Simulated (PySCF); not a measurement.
The multiplicity is imposed and other spin states were not computed.

Cartesian coordinates (Å):
```xyz
6

Ag    -0.0795     0.2426     0.0546
O      0.3452     0.8773    -1.9875
H      1.2722     1.1242    -2.1176
H      0.1704     0.1826    -2.6386
O     -0.3627    -0.4302     1.8846
H     -1.0550     0.1262     2.2716
```
Charge 0, spin multiplicity 1.

Predict the charge on the central atom (Mulliken), HOMO, HOMO–LUMO gap, total energy and dipole moment from PySCF with TPSSh-D3(BJ)/def2-TZVP // r2SCAN-D4/def2-SVP.


- charge on the central atom (Mulliken): 0.31 e
- HOMO: -5.29 eV
- HOMO–LUMO gap: 3.67 eV
- total energy: -8143.00 eV
- dipole moment: 6.81 D
